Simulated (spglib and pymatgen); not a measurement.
Space group P-3m1 (No. 164); a = b = 3.757 Å, c = 5.628 Å, α = β = 90.00°, γ = 120.00°

```json
[
 {"atom": "Co", "site": "1a", "symmetry": "-3m.", "x": "0.0000", "y": "0.0000", "z": "0.0000"},
 {"atom": "Te", "site": "2d", "symmetry": "3m.", "x": "0.3333", "y": "0.6667", "z": "0.2354"}
]
```

Question: What layers does a cut along (012) meet, and what is the surface unit cell?

Answer: Surface mesh 3.757 Å × 8.604 Å, angle 90.0°, area 32.33 Å². The stacking repeats (up to a lateral shift) every 2.128 Å. Layers (atoms within 0.1 Å grouped), per mesh:

```tsv
layer	height (Å)	atoms	gap to next (Å)
1	0.00	Te	0.29
2	0.29	Co	0.29
3	0.59	Te	1.54
```

Structure: Materials Project mp-1009641, relaxed with DFT. Analysis: spglib and pymatgen, 0.01 Å.
